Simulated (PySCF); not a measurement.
Gas-phase reaction: C2HF + C4H10 (n-butane) → C2H5F + C4H6 (butadiene)

Energies from PySCF (xtb for GFN2), thermal terms from the rigid-rotor harmonic-oscillator model, ideal gas at 1 bar. S°(298 K) at PBE0/def2-TZVP differs from the NASA 1993 table for C4H10 (n-butane) (-9 J/mol/K); whether the harmonic model or the table's entry is off was not settled. † marks an energy on the PBE0/def2-TZVP geometry and frequencies; other levels use their own. MP2 and CCSD(T) freeze the core. All species are closed-shell singlets. MP2 isn't extrapolated to the basis-set limit; its ΔH°(298 K) is -111.4 kJ in def2-SVP and -127.0 kJ in def2-TZVPP. CCSD(T) isn't extrapolated to the basis-set limit. The harmonic model lacks anharmonicity and excited electronic states, which grow with temperature; levels with a mode under 35 cm⁻¹ are left out. Internal rotation in C4H10 (n-butane), C2H5F, C4H6 (butadiene) is treated as a harmonic vibration of one conformer, which makes the entropy rough.

| level | ΔE electronic, kJ | ΔH°(298 K), kJ | ΔS°(298 K), J/K | ΔG°(1800 K), kJ |
|---|---|---|---|---|
| CCSD(T)/def2-SVP† | -128 | -128 | 11 | -136 |
| GFN2-xTB | -53 | -58 | 8 | -66 |
| M06-2X/def2-TZVP† | -131 | -131 | 11 | -139 |
| MP2/def2-TZVPP† | -127 | -127 | 11 | -135 |
| PBE/def2-SVP | -133 | -133 | 10 | -140 |
| PBE0/def2-TZVP | -143 | -143 | 11 | -151 |
| ωB97X-V/def2-TZVP† | -136 | -136 | 11 | -144 |
ΔH° is lowest at PBE0/def2-TZVP and highest at GFN2-xTB. No reference value is set beside these.
